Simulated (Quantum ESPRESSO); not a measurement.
# Collinear magnetic orders of YbIr with Quantum ESPRESSO

Aim: find out which collinear order of YbIr costs least.

Program: Quantum ESPRESSO 7.5. Level of theory: PBE with U = 4.8 eV on Yb f (atomic projectors); plane waves with SSSP 1.3 efficiency PBE potentials, no spin-orbit coupling. Results are calculated unless marked as measured.

## (1) Set-up

Symmetry: Pm-3m, No. 221, cubic system. Conventional cell: a = 3.346 Å, b = 3.346 Å, c = 3.346 Å, α = 90.00°, β = 90.00°, γ = 90.00°. Yb has 8 Ir at 2.90 Å nearest. Nearest to Ir lie 8 Yb at 2.90 Å. Farther neighbours are not listed.

The cell comes from the Crystallography Open Database.

## (2) Start 1: ferro +

The signs are those of the starting moments on the seeded atoms, the atoms that are given a moment.

Contents of pw.in:

```
&CONTROL
  calculation = 'scf'
  prefix = 'pwscf'
  outdir = './tmp'
  pseudo_dir = './pseudo'
  disk_io = 'nowf'
/
&SYSTEM
  ibrav = 0
  nat = 2
  ntyp = 2
  ecutwfc = 50
  ecutrho = 400
  nbnd = 27
  occupations = 'smearing'
  smearing = 'fd'
  degauss = 0.00734986
  nspin = 2
  starting_magnetization(1) = 0.0417
  starting_magnetization(2) = 0
/
&ELECTRONS
  conv_thr = 4d-09
  electron_maxstep = 150
  mixing_beta = 0.3
/
ATOMIC_SPECIES
Yb    173.0540 Yb.paw.z_24.atompaw.wentzcovitch.v1.2.upf
Ir    192.2170 Ir_pbe_v1.2.uspp.F.UPF
CELL_PARAMETERS angstrom
   3.3460000000    0.0000000000    0.0000000000
   0.0000000000    3.3460000000    0.0000000000
   0.0000000000    0.0000000000    3.3460000000
ATOMIC_POSITIONS crystal
Yb      0.0000000000    0.0000000000    0.0000000000
Ir      0.5000000000    0.5000000000    0.5000000000
K_POINTS automatic
8 8 8 0 0 0
HUBBARD {atomic}
U Yb-4f 4.8000
```

The run is started by

```bash
$ OMP_NUM_THREADS=1 mpirun -n 2 pw.x -nk 2 -in pw.in > pw.out
```

What it wrote:

```text
Program PWSCF v.7.5 starts

     file Yb.paw.z_24.atompaw.wentzcovitch.v1.2.upf: wavefunction(s)  6S 0P 5D 0D 4F 0F renormalized
     Message from routine setup:
     using ibrav=0 with symmetry is DISCOURAGED, use correct ibrav instead

     K-points division:     npool     =       2
     Subspace diagonalization in iterative solution of the eigenvalue problem:

     G-vector sticks info
     --------------------
     sticks:   dense  smooth     PW     G-vecs:    dense   smooth      PW
     Sum        1281     641    193                34265    12053    2103

     Using Slab Decomposition

     bravais-lattice index     =            0
     lattice parameter (alat)  =       6.3230  a.u.
     unit-cell volume          =     252.7985 (a.u.)^3
     number of atoms/cell      =            2
     number of atomic types    =            2
     number of electrons       =        39.00
     number of Kohn-Sham states=           27
     kinetic-energy cutoff     =      50.0000  Ry
     charge density cutoff     =     400.0000  Ry
     scf convergence threshold =      4.0E-09
     mixing beta               =       0.3000
     number of iterations used =            8  plain     mixing
     Exchange-correlation= SLA  PW   PBE  PBE
                           (   1   4   3   4   0   0   0)
     Hubbard projectors: atomic
     Hubbard parameters of DFT+U (Dudarev formulation) in eV:
     U(Yb-4f) =  4.8000

     Internal variables: lda_plus_u =T, lda_plus_u_kind = 0

     Internal variables: orbital_resolved =F, hub_pot_fix =F, apply_U = F

     celldm(1)=   6.323024  celldm(2)=   0.000000  celldm(3)=   0.000000
     celldm(4)=   0.000000  celldm(5)=   0.000000  celldm(6)=   0.000000

     crystal axes: (cart. coord. in units of alat)
               a(1) = (   1.000000   0.000000   0.000000 )
               a(2) = (   0.000000   1.000000   0.000000 )
               a(3) = (   0.000000   0.000000   1.000000 )

     reciprocal axes: (cart. coord. in units 2 pi/alat)
               b(1) = (  1.000000  0.000000  0.000000 )
               b(2) = (  0.000000  1.000000  0.000000 )
               b(3) = (  0.000000  0.000000  1.000000 )

     PseudoPot. # 1 for Yb read from file:
     Yb.paw.z_24.atompaw.wentzcovitch.v1.2.upf
     Pseudo is Projector augmented-wave + core cor, Zval = 24.0
     Generated using ATOMPAW code
     Shape of augmentation charge: BESSEL
     Using radial grid of 1117 points,  8 beta functions with:
                l(1) =   0
                l(2) =   0
                l(3) =   1
                l(4) =   1
                l(5) =   2
                l(6) =   2
                l(7) =   3
                l(8) =   3
     Q(r) pseudized with 0 coefficients

     PseudoPot. # 2 for Ir read from file:
     Ir_pbe_v1.2.uspp.F.UPF
     Pseudo is Ultrasoft + core correction, Zval = 15.0
     Generated by new atomic code, or converted to UPF format
     Using radial grid of  983 points,  7 beta functions with:
                l(1) =   0
                l(2) =   0
                l(3) =   1
                l(4) =   1
                l(5) =   1
                l(6) =   2
                l(7) =   2
     Q(r) pseudized with  8 coefficients,  rinner =    1.400   1.400   1.400
                                                       1.400   1.400

     atomic species   valence    mass     pseudopotential
     Yb               24.00   173.05400     Yb( 1.00)
     Ir               15.00   192.21700     Ir( 1.00)

     Starting magnetic structure
     atomic species   magnetization
     Yb              0.042
     Ir              0.000

     48 Sym. Ops., with inversion, found

   Cartesian axes

     site n.     atom                  positions (alat units)
         1        Yb     tau(   1) = (   0.0000000   0.0000000   0.0000000  )
         2        Ir     tau(   2) = (   0.5000000   0.5000000   0.5000000  )

     number of k points=    35  Fermi-Dirac smearing, width (Ry)=  0.0073
                       cart. coord. in units 2pi/alat
        k(    1) = (   0.0000000   0.0000000   0.0000000), wk =   0.0019531
        k(    2) = (   0.0000000   0.0000000   0.1250000), wk =   0.0117188
        k(    3) = (   0.0000000   0.0000000   0.2500000), wk =   0.0117188
        k(    4) = (   0.0000000   0.0000000   0.3750000), wk =   0.0117188
        k(    5) = (   0.0000000   0.0000000  -0.5000000), wk =   0.0058594
        [... 30 further k-points ...]

     Dense  grid:    34265 G-vectors     FFT dimensions: (  45,  45,  45)

     Smooth grid:    12053 G-vectors     FFT dimensions: (  30,  30,  30)

     Generating pointlists ...
     new r_m :   0.3572 (alat units)  2.2588 (a.u.) for type    1
     new r_m :   0.3572 (alat units)  2.2588 (a.u.) for type    2

     Initial potential from superposition of free atoms

     starting charge      38.4960, renormalised to      39.0000

     negative rho (up, down):  1.846E-01 1.847E-01

     STARTING HUBBARD OCCUPATIONS:

     =================== HUBBARD OCCUPATIONS ===================
     ------------------------ ATOM    1 ------------------------
     Tr[ns(  1)] (up, down, total) =   7.00000  6.00000 13.00000
     Atomic magnetic moment for atom   1 =   1.00000
     [... lines left out ...]
     Number of occupied Hubbard levels =   13.0000

     Atomic wfc used for Hubbard projectors are NOT orthogonalized

     Starting wfcs are   44 randomized atomic wfcs
     Checking if some PAW data can be deallocated...

     Self-consistent Calculation

     iteration #  1     ecut=    50.00 Ry     beta= 0.30
     Davidson diagonalization with overlap
     ethr =  1.00E-02,  avg # of iterations =  2.5

     =================== HUBBARD OCCUPATIONS ===================
     ------------------------ ATOM    1 ------------------------
     Tr[ns(  1)] (up, down, total) =   6.98784  6.96480 13.95264
     Atomic magnetic moment for atom   1 =   0.02304
     [... lines left out ...]
     Number of occupied Hubbard levels =   13.9526

     negative rho (up, down):  1.680E-01 1.680E-01

     total energy              =   -1192.32675434 Ry
     estimated scf accuracy    <       1.77823685 Ry

     total magnetization       =     0.14 Bohr mag/cell
     absolute magnetization    =     0.14 Bohr mag/cell

     iteration #  2     ecut=    50.00 Ry     beta= 0.30
     Davidson diagonalization with overlap
     ethr =  4.56E-03,  avg # of iterations =  2.0

     negative rho (up, down):  1.697E-01 1.697E-01

     total energy              =   -1191.73063422 Ry
     estimated scf accuracy    <       8.14140835 Ry

     total magnetization       =     2.54 Bohr mag/cell
     absolute magnetization    =     2.54 Bohr mag/cell

     iteration #  3     ecut=    50.00 Ry     beta= 0.30
     Davidson diagonalization with overlap
     ethr =  4.56E-03,  avg # of iterations =  2.0

     negative rho (up, down):  1.682E-01 1.682E-01

     total energy              =   -1192.88042678 Ry
     estimated scf accuracy    <       0.24080087 Ry

     total magnetization       =     0.05 Bohr mag/cell
     absolute magnetization    =     0.05 Bohr mag/cell

     [... further iterations left out ...]

     iteration # 54     ecut=    50.00 Ry     beta= 0.30
     Davidson diagonalization with overlap
     ethr =  1.46E-10,  avg # of iterations =  3.0

     negative rho (up, down):  1.638E-01 1.638E-01

     total energy              =   -1192.88931906 Ry
     estimated scf accuracy    <       0.00000066 Ry

     total magnetization       =    -0.00 Bohr mag/cell
     absolute magnetization    =     0.00 Bohr mag/cell

     iteration # 55     ecut=    50.00 Ry     beta= 0.30
     Davidson diagonalization with overlap
     ethr =  1.46E-10,  avg # of iterations =  2.0

     negative rho (up, down):  1.638E-01 1.638E-01

     total energy              =   -1192.88931906 Ry
     estimated scf accuracy    <       0.00000015 Ry

     total magnetization       =     0.00 Bohr mag/cell
     absolute magnetization    =     0.00 Bohr mag/cell

     iteration # 56     ecut=    50.00 Ry     beta= 0.30
     Davidson diagonalization with overlap
     ethr =  1.46E-10,  avg # of iterations =  1.1

     negative rho (up, down):  1.638E-01 1.638E-01

     total energy              =   -1192.88931907 Ry
     estimated scf accuracy    <       0.00000002 Ry

     total magnetization       =     0.00 Bohr mag/cell
     absolute magnetization    =     0.00 Bohr mag/cell

     iteration # 57     ecut=    50.00 Ry     beta= 0.30
     Davidson diagonalization with overlap
     ethr =  4.77E-11,  avg # of iterations =  2.0

     negative rho (up, down):  1.638E-01 1.638E-01

     Magnetic moment per site  (integrated on atomic sphere of radius R)
     atom   1 (R=0.357)  charge= 22.0449  magn= -0.0000
     atom   2 (R=0.357)  charge= 13.3839  magn= -0.0001

     End of self-consistent calculation

     =================== HUBBARD OCCUPATIONS ===================
     ------------------------ ATOM    1 ------------------------
     Tr[ns(  1)] (up, down, total) =   6.83992  6.83997 13.67988
     Atomic magnetic moment for atom   1 =  -0.00005
     [... lines left out ...]
     Number of occupied Hubbard levels =   13.6799

     [... lines left out ...]
     the Fermi energy is    19.3527 ev

!    total energy              =   -1192.88931908 Ry
     estimated scf accuracy    <          2.0E-09 Ry
     smearing contrib. (-TS)   =      -0.00653663 Ry
     internal energy E=F+TS    =   -1192.88278245 Ry

     The total energy is F=E-TS. E is the sum of the following terms:
     one-electron contribution =    -331.93343661 Ry
     hartree contribution      =     165.15919581 Ry
     xc contribution           =     -88.94699961 Ry
     ewald contribution        =    -450.74466805 Ry
     Hubbard energy            =       0.05374744 Ry
     one-center paw contrib.   =    -486.47062144 Ry

     total magnetization       =    -0.00 Bohr mag/cell
     absolute magnetization    =     0.00 Bohr mag/cell

     convergence has been achieved in  57 iterations

=------------------------------------------------------------------------------=
   JOB DONE.
=------------------------------------------------------------------------------=
```

Run time: 3.1 min. Hardware: 2 MPI ranks of Arm Neoverse V2, shared host; peak memory 0.51 GiB.

Spin moment in the atom's sphere by atom:

```tsv
atom	spin moment in the atom's sphere (μB)
Yb1	0.0000
Ir2	-0.0001
```

Numbers from this step:

```
smearing term TS       : 0.08894 eV
magnetization          : 0 μB
absolute magnetization : 0 μB
final state            : non-magnetic
```

Valence density in the ac plane at fractional y = 0.000, with atoms of Yb within 0.2 Å of it. It is the smooth field of the valence electrons, not physical close to the nuclei.

Values in e/Å³, 14 rows by 14 columns, each cell a mean:
```
24 17  8  2  1  0  0  0  0  0  1  6 14 22
15 11  5  1  0  0  0  0  0  0  1  4  9 14
 6  4  2  1  0  0  0  0  0  0  0  1  4  6
 2  1  1  0  0  0  0  0  0  0  0  0  1  1
 0  0  0  0  0  0  0  0  0  0  0  0  0  0
 0  0  0  0  0  0  0  0  0  0  0  0  0  0
 0  0  0  0  0  0  0  0  0  0  0  0  0  0
 0  0  0  0  0  0  0  0  0  0  0  0  0  0
 0  0  0  0  0  0  0  0  0  0  0  0  0  0
 1  0  0  0  0  0  0  0  0  0  0  0  0  1
 3  2  1  0  0  0  0  0  0  0  0  1  1  2
 9  6  3  1  0  0  0  0  0  0  1  2  5  8
18 13  6  2  0  0  0  0  0  0  1  4 11 17
25 18  9  3  1  0  0  0  0  0  2  6 15 24
```
Columns run along a (3.3 Å), rows up along c (3.3 Å). Atoms in or near the plane, at fractional coordinates: Yb at (0.00, 0.00).

(Continued in part 2 of 2.)

[Logs and program files are shortened in this print: banners, set-up blocks, solver, clock and traceback lines can be left out without a mark of their own.]

[Logs are printed without paths, hosts, clocks, repeated set-up lines and the standing remarks that a program may print on its own settings, such as how far it seeks lower states.]

[Hosts, paths, dates, database ids (printed as entryN), source tags and the programs' standing remarks are cut or masked in the printed files.]

[Where a cell is said to come from a database of computed structures, the database is the Materials Project.]
